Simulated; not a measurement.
A self-consistent single point of Y₃Be (P1, 8 atoms in the cell) with the unnamed code.

Method: PBEsol-D4, default PAW files made with PBE (plane waves; the unnamed code).

```
Y3Be
1.0
    7.12775     0.00000     0.00000
   -3.56388     6.17281     0.00000
    0.00000     0.00000     5.71701
Y Be
6 2
Direct
  0.83675   0.66609   0.26239
  0.16436   0.84921   0.77929
  0.31722   0.14822   0.25500
  0.17137   0.33634   0.73755
  0.83640   0.16187   0.24776
  0.67139   0.81326   0.73649
  0.33063   0.66912   0.24080
  0.67187   0.35588   0.74073
```

Reference input (self-consistent single point, DFT, PBE, plane waves, default PAW files): kpoints.mp_grid.grid = 4 4 4; hamiltonian.xc = pbe; hamiltonian.pseudopotentials = {kind: paw} (the program's default PAW files); scf.occupations.method = fermi_dirac; scf.occupations.width = 0.05 eV. This run's input differs from it in these lines:

Input for the unnamed code:
```diff
@@ -18,3 +18,4 @@
 hamiltonian:
-  xc: pbe
+  xc: pbesol
+  dispersion: d4
   pseudopotentials: { kind: paw }
```

Log, with long lists cut:

```
SCF iter   1: F=—  HF=-22948.437541 eV  |F-HF|=—  |Δ(HF+E_count)|=         —  Δρ=3.73e-3  dr2=7.70e-2  ethr=1.77e-3  ⟨swp⟩=8.4  Hψ=7075  notcnv=0
all-band conjugate gradients solve this SCF's bands
preconditioner: auto → Kerker (q_TF=auto, 2.204 Å⁻¹)
SCF iter   2: F=—  HF=-22948.430566 eV  |F-HF|=—  |Δ(HF+E_count)|=   6.97e-3  Δρ=2.38e-3  dr2=3.51e-2  ethr=1.10e-4  ⟨swp⟩=1.5  Hψ=1888  notcnv=0
   [... lines left out ...]
SCF 1 converged in 7 iterations: F = -22948.422375 eV  dr2 = 5.96e-8
Free energy (F): -22948.422375 eV
Internal energy: -22948.333414 eV  (E = F + TS)
E sigma→0 (E₀):  -22948.377894 eV
Entropy (-TS):   -0.088961 eV (-11.120 meV/atom)
Fermi energy:    7.311692 eV
--- Forces (eV/Å), atoms counted from 1 ---
  atom   1  Y     -0.01717145    -0.75686780    -0.08986419
  atom   2  Y      0.76909214    -0.52295628    -0.42073024
  atom   3  Y      0.63135473     0.65199534     0.15004403
  atom   4  Y     -0.16993281     0.45008672     0.17649277
  atom   5  Y     -0.55501563     0.18054925    -0.20652194
  atom   6  Y     -0.60561798    -0.00072364     0.29899385
  atom   7  Be     0.00989885    -0.02064163     0.07852316
  atom   8  Be    -0.06254297     0.01853808     0.01306963
--- Stress (GPa, compression-positive) ---
       -6.966819      -0.056448      -0.514607
       -0.056448      -6.992233       0.454346
       -0.514607       0.454346      -6.587183
  P = ⅓ Tr σ = -6.8487 GPa (-68.487 kbar)
  The stress holds the Pulay correction. Without it, at fixed plane waves, as pw.x and ABINIT print it: P = -6.8526 GPa
```

The run converged in 7 iterations. Against the reference run the pressure goes from -5.55 to -6.85 GPa and the largest force goes from 1.155 to 1.021 eV/Å.

The starting cell was generated: these elements placed on a structure prototype, without a prior relaxation; it need not be a known phase or ordering of this composition. Its atoms were displaced at random. With a pressure of about -7 GPa the cell is away from its equilibrium volume at this level. Forces in this geometry exceed 1 eV/Å. The unnamed code's pressure includes its estimate of the finite-basis (Pulay) stress.
